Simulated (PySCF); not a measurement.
Gas-phase reaction: CO + CH4 → CH3CHO (ethanal)

Computed with PySCF (xtb for GFN2) and rigid-rotor harmonic-oscillator thermochemistry at 1 bar. Table values come from the NASA 1993 polynomials. † marks an energy on the PBE0/def2-TZVP geometry and frequencies; other levels use their own. MP2 and CCSD(T) freeze the core. 6-31G* has spherical d functions here. All species are closed-shell singlets. B3LYP is the form with VWN-RPA correlation. MP2 isn't extrapolated to the basis-set limit. CCSD(T) isn't extrapolated to the basis-set limit.

```csv
level,"ΔH°(298 K), kJ"
table,18.9
B3LYP/def2-TZVP†,13.2
BLYP/def2-TZVP†,18.4
CCSD(T)/def2-SVP†,[?]
CCSD(T)/def2-TZVPP†,27.2
GFN2-xTB,[?]
HF/6-31G*,[?]
MP2/def2-TZVPP†,20.5
PBE/def2-TZVP†,-13.9
PBE0/def2-SVP†,[?]
PBE0/def2-TZVP,-11.6
ωB97X-V/def2-TZVP†,7.0
```

### Question
What belongs in the gaps?

### Answer

- CCSD(T)/def2-SVP†, ΔH°(298 K), kJ: 31.3
- GFN2-xTB, ΔH°(298 K), kJ: -151.0
- HF/6-31G*, ΔH°(298 K), kJ: 55.7
- PBE0/def2-SVP†, ΔH°(298 K), kJ: -23.7
